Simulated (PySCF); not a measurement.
Gas-phase reaction: 3 CH₃SiH₃ ⇌ (CH₃)₃SiH + 2 SiH₄

Method: PySCF energies plus ideal-gas RRHO corrections (1 bar). † marks an energy on the PBE0/def2-TZVP geometry and frequencies; other levels use their own. MP2 freezes the core. 6-31G* has spherical d functions here. All species are closed-shell singlets. MP2 isn't extrapolated to the basis-set limit; its ΔH°(298 K) is -6.7 kJ in def2-SVP and -8.1 kJ in def2-TZVPP. The harmonic model lacks anharmonicity and excited electronic states, which grow with temperature; levels with a mode under 35 cm⁻¹ are left out. Internal rotation in CH₃SiH₃, (CH₃)₃SiH is treated as a harmonic vibration of one conformer, which makes the entropy rough.

| level | ΔE electronic, kJ | ΔH°(298 K), kJ | ΔS°(298 K), J/K | ΔG°(1600 K), kJ |
|---|---|---|---|---|
| BLYP/def2-TZVP† | 1 | -1 | -26 | 36 |
| HF/6-31G* | 1 | -1 | -26 | 37 |
| M06-2X/def2-TZVP† | -4 | -6 | -26 | 31 |
| MP2/def2-SVP† | -5 | -7 | -26 | 31 |
| LDA/def2-TZVP† | -5 | -7 | -26 | 31 |
ΔH° is lowest at MP2/def2-SVP† and highest at HF/6-31G*. No reference value is set beside these.
